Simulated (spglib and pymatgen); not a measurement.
Space group I4/mmm (No. 139); a = 8.766 Å, b = 8.766 Å, c = 5.046 Å, α = 90.00°, β = 90.00°, γ = 90.00°

```tsv
atom	site	symmetry	x	y	z
Lu	2a	4/mmm	0.0000	0.0000	0.0000
Zn	8f	..2/m	0.2500	0.2500	0.2500
Zn	8i	m2m.	0.0000	0.3538	0.0000
Zn	8j	m2m.	0.0000	0.2151	0.5000
```

Task: List all atoms of the conventional cell.

Result: 26 atoms, in fractional coordinates:

```tsv
atom	x	y	z
Lu	0.0000	0.0000	0.0000
Lu	0.5000	0.5000	0.5000
Zn	0.2500	0.2500	0.2500
Zn	0.2500	0.2500	0.7500
Zn	0.2500	0.7500	0.2500
Zn	0.2500	0.7500	0.7500
Zn	0.7500	0.2500	0.2500
Zn	0.7500	0.2500	0.7500
Zn	0.7500	0.7500	0.2500
Zn	0.7500	0.7500	0.7500
Zn	0.0000	0.3538	0.0000
Zn	0.0000	0.6462	0.0000
Zn	0.1462	0.5000	0.5000
Zn	0.3538	0.0000	0.0000
Zn	0.5000	0.1462	0.5000
Zn	0.5000	0.8538	0.5000
Zn	0.6462	0.0000	0.0000
Zn	0.8538	0.5000	0.5000
Zn	0.0000	0.2151	0.5000
Zn	0.0000	0.7849	0.5000
Zn	0.2151	0.0000	0.5000
Zn	0.2849	0.5000	0.0000
Zn	0.5000	0.2849	0.0000
Zn	0.5000	0.7151	0.0000
Zn	0.7151	0.5000	0.0000
Zn	0.7849	0.0000	0.5000
```

Coordinates from mp-1104393 of the Materials Project (computed, not measured). By spglib and pymatgen, symprec 0.01 Å.
